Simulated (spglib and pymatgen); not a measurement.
Space group R3m, hexagonal axes (No. 160); a = b = 4.2249 Å, c = 20.7505 Å, α = β = 90.00°, γ = 120.00°

```tsv
atom	site	symmetry	x	y	z
Zn	3a	3m	0.0000	0.0000	0.5002
Cd	3a	3m	0.0000	0.0000	0.9992
Se	3a	3m	0.0000	0.0000	0.8697
Se	3a	3m	0.0000	0.0000	0.3810
```

All Cd atoms are moved by 0.15 Å along [110], the rest is kept.

### Question
Give the symmetry of the changed crystal and its independent sites.

### Answer
Triclinic, point group 1 (order 1, from 6), Pearson symbol aP4. (No energy is implied.) Sites in one of the equivalent settings:

Space group P1 (No. 1); a = b = 4.225 Å, c = 7.334 Å, α = β = 73.26°, γ = 60.00°

```csv
atom,site,symmetry,x,y,z
Zn,1a,1,0.5002,0.5002,0.4994
Cd,1a,1,0.0347,0.9637,0.0025
Se,1a,1,0.8697,0.8697,0.3910
Se,1a,1,0.3810,0.3810,0.8571
```

Coordinates from mp-1215486 of the Materials Project (computed, not measured). Analysis: spglib and pymatgen, 0.01 Å.
